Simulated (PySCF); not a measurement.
Gas-phase reaction: 2 CuF + 2 CCl3 → 2 CuCl + 2 CCl2 + F2

Method: PySCF energies plus ideal-gas RRHO corrections (1 bar). Table values come from the NASA 1993 polynomials. † marks an energy on the PBE0/def2-TZVP geometry and frequencies; other levels use their own. CCSD(T) freezes the core. 6-31G* has spherical d functions here. Open shells (unrestricted): CCl3 (multiplicity 2); the rest are closed-shell singlets. Cu: all electrons, no relativistic terms. CCSD(T) isn't extrapolated to the basis-set limit. The table's entry may be an old estimate for CuF, CCl3, CuCl, CCl2 (not checked at source). Warning, large T1 diagnostic: CCl2, CuCl, CuF (CCSD(T)/def2-SVP†).

CCSD(T)/def2-SVP† gives ΔH°(298 K) = 469.1 kJ.

Q: What does HF/6-31G* give, and where does the table lie?

A: HF/6-31G*: 532.5 kJ. Table: 525.3 kJ.
